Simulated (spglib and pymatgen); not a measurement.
# Ho$_{3}$Ge$_{3}$Ir$_{2}$ structure problem

```
CELL_PARAMETERS angstrom
      2.14501    -5.18903     0.00000
      2.14501     5.18903     0.00000
      0.00000     0.00000    14.20095
ATOMIC_POSITIONS crystal
  Ho 0.91490 0.08510 0.60986
  Ho 0.08510 0.91490 0.39014
  Ho 0.08510 0.91490 0.10986
  Ho 0.91490 0.08510 0.89014
  Ho 0.64271 0.35729 0.75000
  Ho 0.35729 0.64271 0.25000
  Ge 0.34363 0.65637 0.75000
  Ge 0.65637 0.34363 0.25000
  Ge 0.37616 0.62384 0.03562
  Ge 0.62384 0.37616 0.96438
  Ge 0.62384 0.37616 0.53562
  Ge 0.37616 0.62384 0.46438
  Ir 0.80009 0.19991 0.10222
  Ir 0.19991 0.80009 0.89778
  Ir 0.19991 0.80009 0.60222
  Ir 0.80009 0.19991 0.39778
```

Problem. Give it as an XYZ file.

Solution. 
```xyz
16
Lattice="2.1450 -5.1890 0.0000 2.1450 5.1890 0.0000 0.0000 0.0000 14.2010" Properties=species:S:1:pos:R:3 pbc="T T T"
Ho     2.1450    -4.3059     8.6606
Ho     2.1450     4.3059     5.5404
Ho     2.1450     4.3059     1.5601
Ho     2.1450    -4.3059    12.6408
Ho     2.1450    -1.4811    10.6507
Ho     2.1450     1.4811     3.5502
Ge     2.1450     1.6228    10.6507
Ge     2.1450    -1.6228     3.5502
Ge     2.1450     1.2852     0.5058
Ge     2.1450    -1.2852    13.6951
Ge     2.1450    -1.2852     7.6063
Ge     2.1450     1.2852     6.5946
Ir     2.1450    -3.1144     1.4516
Ir     2.1450     3.1144    12.7493
Ir     2.1450     3.1144     8.5521
Ir     2.1450    -3.1144     5.6489
```

The structure is the DFT-relaxed one (GGA, GGA+U or r2SCAN) of Materials Project entry mp-29118. (spglib and pymatgen; tolerance 0.01 Å.)
